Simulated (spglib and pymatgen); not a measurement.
## PdRhPb₄: a form to analyse

An unreduced description of a crystal follows.

```cif
data_Pb4PdRh
_chemical_formula_sum 'Pb4 Pd1 Rh1'
_space_group_name_H-M_alt 'P 1'
_space_group_IT_number 1
_cell_length_a 11.20092
_cell_length_b 9.66637
_cell_length_c 6.83517
_cell_angle_alpha 45.000
_cell_angle_beta 156.255
_cell_angle_gamma 149.655
loop_
_space_group_symop_operation_xyz
  'x, y, z'
loop_
_atom_site_label
_atom_site_type_symbol
_atom_site_fract_x
_atom_site_fract_y
_atom_site_fract_z
_atom_site_occupancy
Pb1 Pb 0.83850 0.03923 0.50400 1
Pb2 Pb 0.83850 0.53923 0.17666 1
Pb3 Pb 0.83850 0.36657 0.84932 1
Pb4 Pb 0.83850 0.86657 0.17666 1
Pd1 Pd 0.33850 0.45290 0.17666 1
Rh1 Rh 0.33850 0.95290 0.17666 1
```

**Question.** Reduce this cell to its standard setting and name the space group.

**Answer.** Tetragonal, point group 422, Pearson symbol tI12; the primitive cell holds 6 atoms. Sites, in one of the equivalent choices of origin:

Space group I422 (No. 97); a = b = 6.835 Å, c = 5.886 Å, α = β = γ = 90.00°

| atom | site | symmetry | x | y | z |
|---|---|---|---|---|---|
| Pd | 2a | 422 | 0.0000 | 0.0000 | 0.0000 |
| Rh | 2b | 422 | 0.0000 | 0.0000 | 0.5000 |
| Pb | 8j | ..2 | 0.3363 | 0.1637 | 0.2500 |

Structure: Materials Project mp-1219917, relaxed with DFT. Analysis: spglib and pymatgen, 0.01 Å.
